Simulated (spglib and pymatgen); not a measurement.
Space group Pnma (No. 62); a = 5.568 Å, b = 7.717 Å, c = 5.398 Å, α = β = γ = 90.00°

| atom | site | symmetry | x | y | z |
|---|---|---|---|---|---|
| Cr | 4a | -1 | 0.0000 | 0.0000 | 0.0000 |
| Bi | 4c | .m. | 0.0514 | 0.7500 | 0.4912 |
| O | 4c | .m. | 0.0234 | 0.2500 | 0.0870 |
| O | 8d | 1 | 0.2039 | 0.0425 | 0.7008 |

Q: Generate every atomic position in the conventional cell.

A: 20 atoms, in fractional coordinates:

```csv
atom,x,y,z
Cr,0.0000,0.0000,0.0000
Cr,0.0000,0.5000,0.0000
Cr,0.5000,0.0000,0.5000
Cr,0.5000,0.5000,0.5000
Bi,0.0514,0.7500,0.4912
Bi,0.4486,0.2500,0.9912
Bi,0.5514,0.7500,0.0088
Bi,0.9486,0.2500,0.5088
O,0.0234,0.2500,0.0870
O,0.4766,0.7500,0.5870
O,0.5234,0.2500,0.4130
O,0.9766,0.7500,0.9130
O,0.2039,0.0425,0.7008
O,0.2039,0.4575,0.7008
O,0.2961,0.5425,0.2008
O,0.2961,0.9575,0.2008
O,0.7039,0.0425,0.7992
O,0.7039,0.4575,0.7992
O,0.7961,0.5425,0.2992
O,0.7961,0.9575,0.2992
```

The structure is the DFT-relaxed one (GGA, GGA+U or r2SCAN) of Materials Project entry mp-559851. By spglib and pymatgen, symprec 0.01 Å.
